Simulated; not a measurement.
## (TiN)2(TiC)1 [001] superlattice, started as rocksalt type: relaxing the cell for a phonon run

Task: relax (TiN)2(TiC)1 [001] superlattice, started as rocksalt type tightly.

Method: DFT LDA, scalar-relativistic, plane waves, PAW.

Report form: the programs' logs are mostly left out.

The structure was built from a prototype and need not be the compound's stable phase.

## 1. The structure

It takes space group I4/mmm (No. 139, tetragonal). Conventional cell: a = 3.019 Å, b = 3.019 Å, c = 12.810 Å, α = 90.00°, β = 90.00°, γ = 90.00°. C has 6 Ti at 2.13 to 2.14 Å nearest. Nearest to N lie 6 Ti at 2.13 Å. Nearest to Ti lie 1 C at 2.13 Å and 5 N at 2.13 Å. Nearest to Ti lie 2 N at 2.13 to 2.14 Å and 4 C at 2.13 Å. Farther neighbours and most contacts between anions are not listed.

## 2. A coarse first look

First a cheap look: the gap decides the mesh and the occupations, the pressure tells how far the cell has to move.

File input.yaml:

```yaml
crystal:
  lattice:
    - [2.135, 2.135, 0.0]
    - [-2.135, 2.135, 0.0]
    - [2.135, 0.0, 6.405]
  atoms:
    - { symbol: C, position: [0.166667, 0.833333, 0.666667] }
    - { symbol: "N", position: [0.5, 0.5, 0.0] }
    - { symbol: "N", position: [0.833333, 0.166667, 0.333333] }
    - { symbol: Ti, position: [0.0, 0.0, 0.0] }
    - { symbol: Ti, position: [0.333333, 0.666667, 0.333333] }
    - { symbol: Ti, position: [0.666667, 0.333333, 0.666667] }
kpoints:
  mp_grid: { grid: [6, 6, 6] }
hamiltonian:
  xc: lda
scf:
  occupations: { method: gaussian, width: 0.1 }
output:
  forces: true
  stress: true
  eigenvalues: true
```

Run with:

```sh
> dft run input.yaml --threads 4 --pin off --max-ram 14336MiB --backend cpu --events-out ev --progress --plain --runs-dir out
```

Wall time 1.8 s (4 threads of Arm Neoverse V1, shared host); peak memory 0.38 GiB.

This step gave:

```
pressure          : -13.80 GPa
volume per atom   : 9.732 Å³
gap on the k-mesh : 0 eV
```

The coarse mesh shows no gap and a pressure of -13.8 GPa.

## 3. Coarse relaxation

The start is far from rest, so a relaxation with loose tolerances brings it close first.

Edit input.yaml of step 2 so:

```diff
@@ -22 +22,6 @@
   eigenvalues: true
+relax:
+  adjacent_minimum: "off"
+  f_tol: 0.05
+  max_steps: 80
+  cell: { stress_tol: 0.5 }
```

The job ended after 7.3 s (4 threads; peak memory 0.41 GiB; 26 s of CPU time).

Relaxation path:

| step | energy less that of the first step (eV) | largest force component (eV/Å) | pressure (GPa) | volume (Å³) |
| --- | --- | --- | --- | --- |
| 1 | 0.0000 | 0.3449 | -13.80 | 58.39 |
| 2 | -0.1411 | 0.1908 | -1.82 | 55.94 |
| 3 | -0.1482 | 0.1109 | 0.41 | 55.55 |
| 4 | -0.1500 | 0.0174 | 0.03 | 55.63 |
| 5* | -0.1424 | 0.0173 | -0.19 | 55.63 |
| 6 | -0.1427 | 0.0057 | 0.01 | 55.59 |
| 7* | -0.1425 | 0.0057 | 0.01 | 55.59 |

Relaxation steps marked * repeat the geometry before them on a plane-wave basis chosen anew for their cell, so energy and pressure can jump there.

The run keeps the 16 symmetry operations that it works with, so distortions that break them were not tested.

| conventional cell, symmetrised | before | after | change |
| --- | --- | --- | --- |
| a (Å) | 3.019 | 2.962 | -1.9 % |
| b (Å) | 3.019 | 2.962 | -1.9 % |
| c (Å) | 12.810 | 12.672 | -1.1 % |
| volume (Å³/atom) | 9.73 | 9.27 | -4.8 % |

The atoms that moved most (Å, as changes of fractional coordinates times the final cell):

| atom | dx | dy | dz | length |
| --- | --- | --- | --- | --- |
| Ti5 | 0.000 | 0.000 | 0.031 | 0.031 |
| Ti4 | 0.000 | 0.000 | -0.031 | 0.031 |
| N2 | 0.000 | 0.000 | 0.015 | 0.015 |
| N3 | 0.000 | 0.000 | -0.015 | 0.015 |

The relaxed structure:

```xyz
6
Lattice="2.0945 2.0945 0.0000 -2.0945 2.0945 0.0000 2.0945 0.0000 6.3361" Properties=species:S:1:pos:R:3 pbc="T T T"
C     0.0000    2.0945    4.2240
N     0.0000    2.0945    0.0150
N     2.0945    2.0945    2.0970
Ti    0.0000    0.0000   -0.0311
Ti    0.0000    2.0945    2.1431
Ti    2.0945    2.0945    4.2240
```

Numbers from this step:

* pressure: 0.01091 GPa
* volume per atom: 9.265 Å³

In this step the volume went from 9.73 to 9.27 Å³/atom.

## 4. Bringing the structure to rest

The cell and atoms are relaxed, since residual forces and stress would shift the frequencies.

File input.yaml:

```yaml
crystal:
  lattice:
    - [2.0944775929, 2.0944775929, 0.0]
    - [-2.0944775929, 2.0944775929, 0.0]
    - [2.0944775929, 0.0, 6.3360583838]
  atoms:
    - { symbol: C, position: [0.1666666667, 0.8333333333, 0.6666666667] }
    - { symbol: "N", position: [0.4988128592, 0.5011871408, 0.0023742816] }
    - { symbol: "N", position: [0.8345204741, 0.1654795259, 0.3309590518] }
    - { symbol: Ti, position: [0.0024503484, -0.0024503484, -0.0049006968] }
    - { symbol: Ti, position: [0.3308829849, 0.6691170151, 0.3382340302] }
    - { symbol: Ti, position: [0.6666666667, 0.3333333333, 0.6666666667] }
kpoints:
  mp_grid: { grid: [12, 12, 12] }
hamiltonian:
  xc: lda
scf:
  occupations: { method: gaussian, width: 0.1 }
output:
  forces: true
  stress: true
  eigenvalues: true
relax:
  adjacent_minimum: "off"
  f_tol: 0.005
  max_steps: 80
  cell: { stress_tol: 0.05 }
```

Elapsed: 27 s, on 4 threads; peak memory 0.55 GiB; 1.7 min of CPU time.

The steps of the relaxation:

| step | energy less that of the first step (eV) | largest force component (eV/Å) | pressure (GPa) | volume (Å³) |
| --- | --- | --- | --- | --- |
| 1 | 0.0000 | 0.1014 | 0.09 | 55.59 |
| 2 | -0.0009 | 0.0619 | 0.00 | 55.60 |
| 3 | -0.0016 | 0.0183 | 0.18 | 55.56 |
| 4 | -0.0014 | 0.0041 | -0.14 | 55.61 |
| 5 | -0.0015 | 0.0002 | 0.00 | 55.59 |
| 6* | -0.0015 | 0.0002 | 0.00 | 55.59 |

Relaxation steps marked * repeat the geometry before them on a plane-wave basis chosen anew for their cell, so energy and pressure can jump there.

Forces are held to the 16 operations that the run works with; a distortion that breaks them can't arise in this run.

| conventional cell, symmetrised | before | after | change |
| --- | --- | --- | --- |
| a (Å) | 2.962 | 2.966 | +0.1 % |
| b (Å) | 2.962 | 2.966 | +0.1 % |
| c (Å) | 12.672 | 12.642 | -0.2 % |
| volume (Å³/atom) | 9.27 | 9.27 | +0.0 % |

The relaxed structure:

```
C N Ti
1.0
     2.09699    2.09699    0.00000
    -2.09699    2.09699    0.00000
     2.09699    0.00000    6.32088
C N Ti
1 2 3
Cartesian
  0.0000 2.0970 4.2139
  0.0000 2.0970 0.0121
  2.0970 2.0970 2.0948
  0.0000 0.0000 -0.0225
  0.0000 2.0970 2.1295
  2.0970 2.0970 4.2139
```

This step gave:

- pressure: -1.32e-5 GPa

In this step the volume went from 9.27 to 9.27 Å³/atom.

## 5. Relaxing to small forces for the phonons

Phonons need a cell at rest on their own settings, so the relaxation is repeated with tight tolerances on forces and stress on the k mesh and occupations of the first response run.

File input.yaml:

```yaml
crystal:
  lattice:
    - [2.0969916269, 2.0969916269, 0.0]
    - [-2.0969916269, 2.0969916269, 0.0]
    - [2.0969916269, 0.0, 6.3208842999]
  atoms:
    - { symbol: C, position: [0.1666666667, 0.8333333333, 0.6666666667] }
    - { symbol: "N", position: [0.4990416673, 0.5009583327, 0.0019166655] }
    - { symbol: "N", position: [0.8342916661, 0.1657083339, 0.3314166679] }
    - { symbol: Ti, position: [0.0017818184, -0.0017818184, -0.0035636368] }
    - { symbol: Ti, position: [0.3315515149, 0.6684484851, 0.3368969701] }
    - { symbol: Ti, position: [0.6666666667, 0.3333333333, 0.6666666667] }
kpoints:
  mp_grid: { grid: [12, 12, 12] }
hamiltonian:
  xc: lda
scf:
  occupations: { method: methfessel_paxton, width: 0.2 }
output:
  forces: true
  stress: true
  eigenvalues: true
relax:
  adjacent_minimum: "off"
  f_tol: 0.001
  max_steps: 60
  cell: { stress_tol: 0.01 }
```

The job ended after 20 s (4 threads; peak memory 0.55 GiB; 78 s of CPU time).

Little changed from the start: no atom moved by 0.005 Å and no cell edge by 0.1 %.

This step gave:

```
pressure        : 0.005146 GPa
volume per atom : 9.264 Å³
```

The largest force component left is 0.049 meV/Å and the pressure is 0.005 GPa, within the tolerances set. The cell now holds 9.26 Å³/atom.

## 6. What came out

```yaml
space_group_after_relaxation_within_0p01_a: I4/mmm
lattice_constant_a: 2.965 Å
lattice_constant_b: 2.965 Å
lattice_constant_c: 12.643 Å
volume_per_atom: 9.26 Å³
```

In words: The largest force component left is 0.049 meV/Å and the pressure is 0.005 GPa, within the tolerances set. The cell now holds 9.26 Å³/atom. The relaxation keeps the symmetry of its start, so it says nothing on stability against lower symmetry. The starting cell was built on a prototype and not taken from a measurement, so the phase need not exist.

[Logs are printed without paths, hosts, clocks, repeated set-up lines and the standing remarks that a program may print on its own settings, such as how far it seeks lower states.]

[Hosts, paths, dates, database ids (printed as entryN), source tags and the programs' standing remarks are cut or masked in the printed files.]
